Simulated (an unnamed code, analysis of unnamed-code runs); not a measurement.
# Moving an added hole between V sites in VP2O7 (P2_1), part 3 of 3

Question: does an added hole stay on the V atom where it is started in VP2O7 (P2_1), and if so, how high is the barrier for a hop to another V site nearby? Model: a cell of 80 host atoms.

unnamed code; plane-wave PAW DFT, PBEsol+U; relaxation of all atoms of a supercell at fixed charge in a uniform background; PAW set soft_1.

So far. Step 3 (The hole on the first site): The largest changes of the moments are -0.80 μB on V7, 0.02 μB on O44 and 0.02 μB on O54. The largest part sits on the chosen site. Step 4 (The hole on the second site): The largest changes of the moments are -0.80 μB on V8, 0.02 μB on O43 and 0.02 μB on O53. The largest part sits on the chosen site.

### Step 5. Points on the line between the two structures

Level of this step: plane-wave PAW DFT, PBEsol+U; single point of a supercell at fixed charge in a uniform background; PAW set soft_1 (unnamed code).

All atoms move on the straight line between the two relaxed structures, 2.17 amu^1/2 Å long in mass-weighted terms. Each point starts from the state of the point before, once from either end, so that both localised states can be followed; the midpoint is also started with the carrier shared.

Input file A.x0500/input.yaml:

```yaml
crystal:
  lattice:
    - [-6.69621663, 7.95124986, 6.60480157]
    - [2.93641165, -7.95124986, 6.65078217]
    - [6.69621663, 7.95124986, -6.60480157]
  atoms:
    - { symbol: V, position: [0.13722, 0.031304, 0.894374], spin: 1.0 }
    - { symbol: V, position: [0.137222, 0.531301, 0.39437], spin: 1.0 }
[... 16 atom lines left out ...]
    - { symbol: P, position: [0.814765, 0.326447, 0.245778] }
[... 1 atom line left out ...]
    - { symbol: P, position: [0.40391, 0.049484, 0.963232] }
[... 31 atom lines left out ...]
    - { symbol: O, position: [0.483111, 0.023731, 0.872754] }
[... 5 atom lines left out ...]
    - { symbol: O, position: [0.74762, 0.419378, 0.343437] }
[... 15 atom lines left out ...]
    - { symbol: O, position: [0.747009, 0.231777, 0.071352] }
[... 1 atom line left out ...]
    - { symbol: O, position: [0.493446, 0.195806, 0.14912] }
[... 2 atom lines left out ...]
    - { symbol: O, position: [0.990755, 0.694686, 0.150007] }
total_charge: 1
basis:
  ecutwfc: 420
  xc_grid: 2
hamiltonian:
  xc: pbesol
  hubbard:
    sites: [{ species: V, l: d, u_eff: 4.0 }]
    projectors: ortho-atomic
  pseudopotentials: { kind: paw, paw: { folder: soft_1 }, xc_functional: pbe }
kpoints:
  mp_grid: { grid: [1, 1, 1] }
magnetization:
  spin_polarized: true
  initial_magnetization: 7
  spin_locking: { lock_magnetization: hard }
scf:
  occupations: { method: fermi_dirac, width: 0.01 }
  max_iter: 120
  lower_state_search: "off"
output:
  forces: true
  eigenvalues: true
  eigenstates: { localisation: true }
  write_density: true
  write_potential: true
  volumetric_format: npy
checkpoint:
  read: "../A.x0375.run"
  write: "../A.x0500.run"
  compress: false
  write_wavefunctions: true
  write_every: 100000
```

Run with:

```
$ dft run input.yaml --threads 8 --pin off --max-ram 18841MiB --backend cpu --events-out ev --progress --plain --runs-dir out
```

Numbers of over 12 decimals in the logs are rounded to 6 here.

The program printed:

```text
[...]
Warning: checkpoint.read: the run can stay near the saved state's solution: 80 site(s) moved relative to the saved geometry (max |Δs| = 2.064e-3 fractional); [...]
[...]
Crystal: 80 atoms, lattice volume = 1016.639 Å³
Basis set: ecut = 420 eV, 19829 PW (Γ), exchange–correlation on 180×150×180 points (8 copies of the dense FFT grid, shifted against one another)
Bands: 343, of which v1, the nominal top of the filled ones, is band 260 counted from 1 (259 counted from 0)
Symmetry: 1 space group operations
[...]
k-points: 1
[...]
Starting moments: Σ|m| = 7 μB on 7 of 80 sites; this step starts from the density that it was given
[...]
SCF iter  31: F=—  HF=-66347.009195 eV  |F-HF|=—  |Δ(HF+E_count)|=   1.50e-3  Δρ=3.64e-4 (↑3.64e-4 ↓9.07e-5)  dr2=2.82e-3  dr2_m=2.29e-4  M=7.000 μB ∫|m|=9.203 μB  ethr=2.56e-9  ⟨swp⟩=8.0  Hψ=3540  notcnv=0
[...]
iteration 31: the SCF's residuals had fallen too slowly under its mixing. It goes on by minimising its free energy, and can end on another state than longer mixing would; [...]
SCF iter  32: F=—  HF=-66347.034561 eV  |F-HF|=—  |Δ(HF+E_count)|=   2.54e-2  Δρ=5.56e-4 (↑5.55e-4 ↓5.56e-4)  dr2=1.17e-2  dr2_m=1.83e-4  M=7.000 μB ∫|m|=9.415 μB  ethr=2.56e-9  ⟨swp⟩=13.5  Hψ=6085  notcnv=0
[...]
SCF iter  40: F=-66347.061883 eV  HF=-66347.061883 eV  |F-HF|=1.63e-9  |Δ(HF+E_count)|=  1.46e-11  Δρ=2.15e-7 (↑2.15e-7 ↓1.23e-7)  dr2=2.03e-9  dr2_m=9.03e-11  M=7.000 μB ∫|m|=9.608 μB  ethr=1.00e-12  ⟨swp⟩=6.0  Hψ=3605  notcnv=0
SCF 1 converged in 40 iterations: F = -66347.061883 eV  dr2 = 2.03e-9
[...]
SCF converged after 40 iterations
Stability not told: the SCF's own minimisation came to no verdict on its close; the lowest value that the minimisation read is 5.3e-2 (residual 3.3e-2): no lower mode is shown, and none is ruled out
Magnetization: 7.0000 μB (263.0000 up, 256.0000 down)
Absolute magnetization: 9.6337 μB (∫|ρ↑−ρ↓|, with the PAW one-centre terms)
[...]
Per-site moments (μB) at R_I (Å): [(0.817716, 0.769260), (0.817708, 0.769247), (0.828607, 0.787161), [... 77 left out ...]
Free energy (F): -66347.061883 eV
[...]
Internal energy: -66347.061883 eV  (E = F + TS)
E sigma→0 (E₀):  -66347.061883 eV
Fermi energy:    3.748507 (↑ 3.748507, ↓ 4.338387) eV
[...]
--- Forces (eV/Å), atoms counted from 1 ---
  atom   1  V      0.00231342    -0.01079608    -0.01218872
  atom   2  V      0.00250604    -0.01092436    -0.01178924
  [... 4 atoms left out ...]
  atom   7  V     -0.17491869    -0.11420859     0.16616836
  atom   8  V     -0.17410427    -0.11597951     0.16542393
  [... 10 atoms left out ...]
  atom  19  P      0.22768729    -0.06855543    -0.10389877
  [... 1 atom left out ...]
  atom  21  P     -0.23645601     0.04681349     0.17307717
  [... 31 atoms left out ...]
  atom  53  O      0.40771168    -0.25256307    -0.26953071
  [... 5 atoms left out ...]
  atom  59  O     -0.25271135     0.20566940     0.15867167
  [... 4 atoms left out ...]
  atom  64  O     -0.01850303    -0.08131516     0.16169151
  [... 3 atoms left out ...]
  atom  68  O      0.08619084     0.24441406    -0.09644339
  [... 6 atoms left out ...]
  atom  75  O     -0.06586324     0.06266155    -0.16369733
  [... 1 atom left out ...]
  atom  77  O      0.05880674    -0.03861792    -0.00262004
  [... 3 atoms left out ...]
  max |Σ_I F_I| component: 6.15e-6 eV/Å
--- Band table (eV) ---
[...]
Occupation matrices written to <dir>
```

It took 2.3 min on 8 threads of Arm Neoverse V2, shared host; peak memory 2.8 GiB; 18 min of CPU time.

From eigenstates.tsv, first k-point; energies on the run's zero. The participation number counts the atoms that a state is spread over, of 80; bands count from 0.

```csv
spin,band,energy (eV),occupation,participation,largest share on,share
down,250,2.943,1.00,17.4,O60,0.10
down,251,2.945,1.00,14.4,O79,0.09
down,252,2.986,1.00,13.9,O61,0.11
down,253,2.987,1.00,13.5,O36,0.13
down,254,3.144,1.00,21.9,O74,0.08
down,255,3.185,1.00,21.3,O33,0.08
down,256,5.492,0.00,3.5,V7,0.38
down,257,5.567,0.00,3.5,V7,0.38
down,258,5.623,0.00,3.4,V8,0.38
down,259,5.701,0.00,3.7,V8,0.37
down,260,5.962,0.00,3.2,V4,0.40
up,257,3.194,1.00,19.3,V3,0.13
up,258,3.235,1.00,16.7,V4,0.15
up,259,3.321,1.00,22.0,V5,0.11
up,260,3.347,1.00,28.7,V1,0.07
up,261,3.391,1.00,23.1,V8,0.11
up,262,3.490,1.00,17.3,V5,0.14
up,263,4.008,0.00,7.7,V7,0.23
up,264,4.854,0.00,4.1,V7,0.35
up,265,4.929,0.00,3.9,V7,0.36
up,266,5.008,0.00,4.0,V8,0.35
up,267,5.072,0.00,5.1,V8,0.31
```

Under PBEsol+U (4 eV) at the zone centre alone, the highest filled state is spin up, spread over 17 of 80 atoms, and the lowest empty one, 0.52 eV above it, is spin up, spread over 8 of 80 atoms.

Spin density in the bc plane at fractional x = 0.614, through the centre, with atoms of V and O within 0.45 Å of it.

Ten even steps from '_' (-0.40 × 1e-1 e/Å³) to '@' (9.83 × 1e-1 e/Å³), each cell a mean:
```
__....______________________________________________________
--==..________________________::----::______________________
##::________________________==@@@@**..__________________..++
::________________________..====--..__________________..**##
____________________________________________________..++**..
____________________________________________________::::..__
____________________________________________________________
____________________________________________________________
____________________________________________________________
____________________________________________________________
____________________________________________________________
____________________________________________________________
________________________________....________________________
::----::______________________--==..________________________
@@@@**..__________________..++##::________________________==
==--..__________________..**##::________________________..==
______________________..++**..______________________________
______________________::::..________________________________
____________________________________________________________
____________________________________________________________
____________________________________________________________
____________________________________________________________
____________________________________________________________
____________________________________________________________
```
Columns run along b (10.8 Å), rows up along c (12.3 Å). Atoms in or near the plane, at fractional coordinates: V at (0.03, 0.39), V at (0.53, 0.89), V at (0.47, 0.35), V at (0.97, 0.85), O at (0.47, 0.70), O at (0.97, 0.20), O at (0.26, 0.76), O at (0.76, 0.26), O at (0.40, 0.46), O at (0.90, 0.96), O at (0.03, 0.74), O at (0.53, 0.24).

Valence density in the bc plane at fractional x = 0.614, through the centre, with atoms of V and O within 0.45 Å of it. It is the smooth field of the valence electrons, not physical close to the nuclei.

Ten steps, logarithmic in the rise over the least value, from '0' (0 e/Å³) to '9' (13 e/Å³), each cell a mean:
```
322110000000123333322222246775
664210000000123677422211245555
973110000122247997311001133479
853211113454468863100000113799
455432356764355443200000125787
787533577642235664200001123445
875434565311368863100011111247
543333321012577631000011001246
233321100013555310000000001223
344320000123333321000000000011
454210112233455421000000000013
543111223334676421111000000124
333322222246775322110000000123
677422211245555664210000000123
997311001133479973110000122247
863100000113799853211113454468
443200000125787455432356764355
664200001123445787533577642235
863100011111247875434565311368
631000011001246543333321012577
310000000001223233321100013555
321000000000011344320000123333
421000000000013454210112233455
421111000000124543111223334676
```
Columns run along b (10.8 Å), rows up along c (12.3 Å). Atoms in or near the plane, at fractional coordinates: V at (0.03, 0.39), V at (0.53, 0.89), V at (0.47, 0.35), V at (0.97, 0.85), O at (0.47, 0.70), O at (0.97, 0.20), O at (0.26, 0.76), O at (0.76, 0.26), O at (0.40, 0.46), O at (0.90, 0.96), O at (0.03, 0.74), O at (0.53, 0.24).

Electrostatic potential energy in the bc plane at fractional x = 0.614, through the centre, with atoms of V and O within 0.45 Å of it. With pseudopotentials it is smooth inside the atoms' cores, unlike the true potential.

Values in eV, 13 rows by 16 columns, each cell a mean:
```
-13  -4   7  10  11  11  10   2 -17 -22   0   7   6  -1 -24 -16
-36  -5   8   9   9   5   0 -30 -38 -17   7  10  10   6 -13 -36
-19 -11   1  -4 -23 -20  -8 -23 -15   5  10  11   9  -1 -30 -29
-33 -23 -29 -16 -11   5   3 -25 -25   6  10  10   8   5   2 -15
 -3 -16  -5   7  10   8  -9 -26  -2   8  10  10  10  10   9   2
 -4   1   8   9   7  -9 -35 -22   3   9   9  10  11  11  11   8
 -4  -5   3   7   4  -8 -27 -25   1   4   8  10  11  11  11   6
-35 -28   2   9   8   4 -12 -22 -32 -10   7  10  10  10   7 -13
-28  -2   9  11  10   3 -28 -39 -25   0   7   6  -2 -11  -9 -36
-21   4  10  10   8   0 -14 -15 -30 -22 -14 -18 -30  -7   0 -14
-12   8  10  10   9   8   7 -12 -17 -24 -23  -1   7   9  -2 -32
  1   8  10  10  10  11  10   8   1  -3   6   9   9   2 -23 -25
  3   8   9  10  11  11  11   7  -6   3   6   8   4 -15 -31 -23
```
Columns run along b (10.8 Å; values clipped at the 3rd and 97th percentile), rows up along c (12.3 Å). Atoms in or near the plane, at fractional coordinates: V at (0.03, 0.39), V at (0.53, 0.89), V at (0.47, 0.35), V at (0.97, 0.85), O at (0.47, 0.70), O at (0.97, 0.20), O at (0.26, 0.76), O at (0.76, 0.26), O at (0.40, 0.46), O at (0.90, 0.96), O at (0.03, 0.74), O at (0.53, 0.24).

Free energies from the first end:

```csv
started from,fraction,energy (eV),moment change on V7 (μB),on V8 (μB)
first site,0,0.000,-0.80,0.00
first site,0.125,0.015,-0.79,-0.01
first site,0.25,0.062,-0.78,-0.02
first site,0.375,0.137,-0.76,-0.03
first site,0.5,0.177,-0.23,-0.23
first site,0.625,0.138,-0.03,-0.76
second site,0.875,0.016,-0.01,-0.79
second site,0.75,0.062,-0.02,-0.78
second site,0.625,0.138,-0.03,-0.76
second site,0.5,0.177,-0.23,-0.23
second site,0.375,0.137,-0.76,-0.03
shared,0.5,0.177,-0.23,-0.23
second site,1,0.000,0.00,-0.80
```

### Step 6. Outcome

| Quantity | Value |
| --- | --- |
| distance of the two sites without the carrier | 4.82 Å |

What this shows: The highest point of the line lies 0.18 eV above the first end, but there the hole is shared along a chain of sites and their images, so this is no barrier of a single pair, which may be higher, and the image-charge term need not cancel. The second site lies about half a repeat away: the first meets it and its image at 4.82 and 4.82 Å, so the cell models a chain, and nothing is concluded on the coupling of a single pair. No run compares the localised hole with one spread in the band, so its binding is unknown. The magnetic order was assumed and need not be the ground state. The total moment is locked, so a carrier of the other spin direction was not tried. The program's search for lower electronic states was switched off in all runs, so that each state is followed; none is shown to be the lowest at its structure. No image-charge correction is applied; it nearly cancels along the line while the charge stays localised. What this leaves open: sampling at the zone centre alone can move energies of charged and open-shell states by tenths of an eV or more in cells of this size; gap and trapping depend on the U chosen (V d 4.0 eV).

[Logs are printed without paths, hosts, clocks, repeated set-up lines and the standing remarks that a program may print on its own settings, such as how far it seeks lower states.]

[Hosts, paths, dates, database ids (printed as entryN), source tags and the programs' standing remarks are cut or masked in the printed files.]
